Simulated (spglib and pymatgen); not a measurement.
SnPbS3 in Pnma

Space group Pnma (No. 62); a = 9.066 Å, b = 3.855 Å, c = 14.433 Å, α = β = γ = 90.00°

```csv
atom,site,symmetry,x,y,z
Sn,4c,.m.,0.1637,0.2500,0.0511
Pb,4c,.m.,0.0109,0.2500,0.6688
S,4c,.m.,0.0183,0.2500,0.8966
S,4c,.m.,0.1648,0.2500,0.4948
S,4c,.m.,0.2795,0.2500,0.2097
```

**Question.** How many optical modes are there at Γ, of which symmetry, and which show in IR and Raman spectra?

**Answer.** Point group mmm, 20 atoms in the primitive cell, 60 modes. Γ = 10Ag + 5B1g + 10B2g + 5B3g + 5Au + 10B1u + 5B2u + 10B3u. Acoustic: B1u + B2u + B3u. IR active: 9B1u + 4B2u + 9B3u. Raman active: 10Ag + 5B1g + 10B2g + 5B3g. Silent: 5Au. (Labels as in phonopy's character tables, standard setting.)

Structure: Materials Project mp-1188095, relaxed with DFT. By spglib and pymatgen, symprec 0.01 Å.
